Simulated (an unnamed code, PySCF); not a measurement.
Gas-phase reaction in SMILES: C#C (C2H2) → [C][CH2]
Geometries: B3LYP-D3(BJ)/def2-TZVP minima from the unnamed code. Unstable Hartree-Fock reference: [C][CH2].

Property: isomerisation energy (electronic energy difference), in kcal/mol. Cores are frozen in the correlated levels unless marked. No spin-orbit coupling. No relativistic terms. FCI takes restricted orbitals. CBS(X,Y): correlation extrapolated as X^-3; Hartree-Fock from the larger set.

```csv
level,program,isomerisation energy (kcal/mol)
SVWN5/def2-TZVPD,unnamed code,?
BLYP-D3(BJ)/def2-TZVPD,unnamed code + dftd3,43.1
revPBE-D3(BJ)/def2-TZVPD,unnamed code + dftd3,?
PBE0/6-31G*,unnamed code,42.7
PBE0/def2-SVP,unnamed code,?
PBE0-D3(BJ)/def2-TZVPD,unnamed code + dftd3,44.1
TPSSh-D4/def2-TZVPD,PySCF + dftd4,?
MN15/def2-TZVPD,PySCF,43.1
SCS-MP2/def2-TZVPP,unnamed code,49.0
CCSD(T) with core electrons/cc-pwCVTZ,unnamed code,45.0
FCI/STO-3G,unnamed code,61.6
"CCSD(T)/CBS(aug-cc-pVTZ,aug-cc-pVQZ)",unnamed code,45.2
```

Complete the blanks.


- SVWN5/def2-TZVPD, isomerisation energy (kcal/mol): 48.3
- revPBE-D3(BJ)/def2-TZVPD, isomerisation energy (kcal/mol): 43.3
- PBE0/def2-SVP, isomerisation energy (kcal/mol): 44.5
- TPSSh-D4/def2-TZVPD, isomerisation energy (kcal/mol): 43.4
